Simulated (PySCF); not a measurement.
Gas-phase reaction: SiF4 + 3 CClF3 → SiCl3F + 3 CF4

Method: PySCF energies plus ideal-gas RRHO corrections (1 bar). † marks an energy on the PBE0/def2-TZVP geometry and frequencies; other levels use their own. CCSD(T) freezes the core. 6-31G* has spherical d functions here. All species are closed-shell singlets. B3LYP is the form with VWN-RPA correlation. CCSD(T) isn't extrapolated to the basis-set limit; its ΔH°(298 K) is -53.6 kJ in def2-SVP and 31.6 kJ in def2-TZVPP. The harmonic model lacks anharmonicity and excited electronic states, which grow with temperature; levels with a mode under 35 cm⁻¹ are left out.

ΔH° and ΔS° at 298 K: B3LYP/6-31G* -15 kJ, -25 J/K; CCSD(T)/def2-TZVPP† 32 kJ, -24 J/K; HF/6-31G* -55 kJ, -23 J/K; M06-2X/def2-TZVP† 32 kJ, -24 J/K.

Problem. With the heat capacities included, give log10 K (1 bar) at 500, 600, 800, 1000, 1600 K from B3LYP/6-31G*, CCSD(T)/def2-TZVPP†, HF/6-31G*, M06-2X/def2-TZVP†.

Solution. 
```tsv
T (K)	B3LYP/6-31G*	CCSD(T)/def2-TZVPP†	HF/6-31G*	M06-2X/def2-TZVP†
500	0.3	-4.6	4.5	-4.7
600	0.0	-4.0	3.5	-4.1
800	-0.4	-3.4	2.3	-3.4
1000	-0.6	-3.0	1.5	-3.1
1600	-1.0	-2.5	0.4	-2.5
```
